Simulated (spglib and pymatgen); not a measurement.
Space group Pm-3 (No. 200); a = b = c = 4.9218 Å, α = β = γ = 90.00°

```csv
atom,site,symmetry,x,y,z
Al,1b,m-3.,0.5000,0.5000,0.5000
Si,1a,m-3.,0.0000,0.0000,0.0000
Mo,6f,mm2..,0.0000,0.5000,0.2482
```

### Question
Which reflections appear in the electron diffraction pattern down [1 -1 0]?

### Answer
one of each Friedel pair, out to 1.00 1/Å (kinematic intensities, thin crystal, no double diffraction; above 0.5 % of the strongest):

```
hkl     g (1/Å)  d (Å)  I (%)
------  -------  -----  -----
110       0.287  3.480     14
002       0.406  2.461     78
112       0.498  2.009     52
1 1 -2    0.498  2.009     52
220       0.575  1.740    6.8
222       0.704  1.421     85
2 2 -2    0.704  1.421     85
004       0.813  1.230    100
330       0.862  1.160    3.0
114       0.862  1.160    3.0
1 1 -4    0.862  1.160    3.0
332       0.953  1.049     11
3 3 -2    0.953  1.049     11
224       0.995  1.005    2.0
2 2 -4    0.995  1.005    2.0
```

The structure is the DFT-relaxed one (GGA, GGA+U or r2SCAN) of Materials Project entry mp-1228032. Analysis: spglib and pymatgen, 0.01 Å.
